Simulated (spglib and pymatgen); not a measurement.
Space group Cmcm (No. 63); a = 6.671 Å, b = 14.057 Å, c = 5.735 Å, α = β = γ = 90.00°

```json
[
 {"atom": "Rb", "site": "4c", "symmetry": "m2m", "x": "0.0000", "y": "0.2125", "z": "0.7500"},
 {"atom": "Rb", "site": "4c", "symmetry": "m2m", "x": "0.0000", "y": "0.4129", "z": "0.2500"},
 {"atom": "Ni", "site": "4a", "symmetry": "2/m..", "x": "0.0000", "y": "0.0000", "z": "0.0000"},
 {"atom": "P", "site": "8g", "symmetry": "..m", "x": "0.1623", "y": "0.0948", "z": "0.2500"}
]
```

### Question
Which reflections appear in the electron diffraction pattern down [112]?

### Answer
one of each Friedel pair, out to 0.69 1/Å (kinematic intensities, thin crystal, no double diffraction; above 0.5 % of the strongest):

| hkl | g (1/Å) | d (Å) | I (%) |
|---|---|---|---|
| 1 -1 0 | 0.166 | 6.026 | 12 |
| 0 2 -1 | 0.225 | 4.444 | 1.0 |
| 1 -3 1 | 0.314 | 3.188 | 100 |
| 1 3 -2 | 0.435 | 2.296 | 23 |
| 2 -4 1 | 0.449 | 2.229 | 1.4 |
| 0 4 -2 | 0.450 | 2.222 | 26 |
| 2 2 -2 | 0.481 | 2.077 | 17 |
| 3 -1 -1 | 0.488 | 2.051 | 10 |
| 3 -3 0 | 0.498 | 2.009 | 1.6 |
| 1 -5 2 | 0.520 | 1.922 | 1.7 |
| 3 1 -2 | 0.574 | 1.744 | 33 |
| 2 -6 2 | 0.627 | 1.594 | 12 |
| 4 -2 -1 | 0.640 | 1.561 | 18 |
| 4 -4 0 | 0.664 | 1.507 | 7.2 |
| 0 6 -3 | 0.675 | 1.481 | 7.2 |
| 4 0 -2 | 0.694 | 1.442 | 1.4 |

Coordinates from mp-1205511 of the Materials Project (computed, not measured). By spglib and pymatgen, symprec 0.01 Å.
